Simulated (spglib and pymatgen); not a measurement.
Simulated powder pattern, Co Kα, λ = 1.79026 Å (kinematic, ideal powder, no thermal factors, no anomalous dispersion; the 14 strongest lines at most, above 1 %, up to 2θ = 90°):

| 2θ (°) | I/Imax (%) |
|---|---|
| 22.18 | 10 |
| 25.67 | 1.0 |
| 36.62 | 100 |
| 43.23 | 7.0 |
| 45.26 | 4.5 |
| 52.76 | 35 |
| 57.92 | 3.5 |
| 65.94 | 38 |
| 70.50 | 2.2 |
| 77.86 | 21 |
| 82.17 | 2.2 |
| 89.26 | 18 |

Problem. Pick the candidate that matches the pattern.
A) Sr2SnH8O8, P2₁/c (No. 14), a = 6.1366 Å, b = 11.3004 Å, c = 6.1904 Å, α = γ = 90.00°, β = 113.76°
B) Sr2TiSnO6, Fm-3m (No. 225), a = b = c = 8.0585 Å, α = β = γ = 90.00°
C) SrTi(PO4)2, C2/m (No. 12), a = 8.1581 Å, b = 5.2687 Å, c = 7.4558 Å, α = γ = 90.00°, β = 93.23°
D) SrTiGeO5, P2₁/c (No. 14), a = 6.8962 Å, b = 9.1669 Å, c = 7.3488 Å, α = γ = 90.00°, β = 113.96°

Solution. B, Sr2TiSnO6, Fm-3m (No. 225), a = b = c = 8.0585 Å, α = β = γ = 90.00°

Other candidates: SrTiGeO5, DFT-relaxed, Materials Project mp-559957; Sr2SnH8O8, DFT-relaxed, Materials Project mp-1198515; SrTi(PO4)2, DFT-relaxed, Materials Project mp-1208614.

The structure is the DFT-relaxed one (GGA, GGA+U or r2SCAN) of Materials Project entry mp-1519075. By spglib and pymatgen, symprec 0.01 Å.
